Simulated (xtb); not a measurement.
A run for xtb: GFN2-xTB on NiH+, 2S+1 = 3, a spin state set in the input, which need not be the lowest, a point of a bond scan (R = 1.523 Å). Charge +1.

```
$ xtb mol.xyz --gfn 2 --sp --chrg 1 --uhf 2
2

Ni     0.00000000     0.00000000     0.00000000
H      0.00000000     0.00000000     1.52334700
```

Problem. Give the final energy of this run.

Solution. -4.6827 hartree.
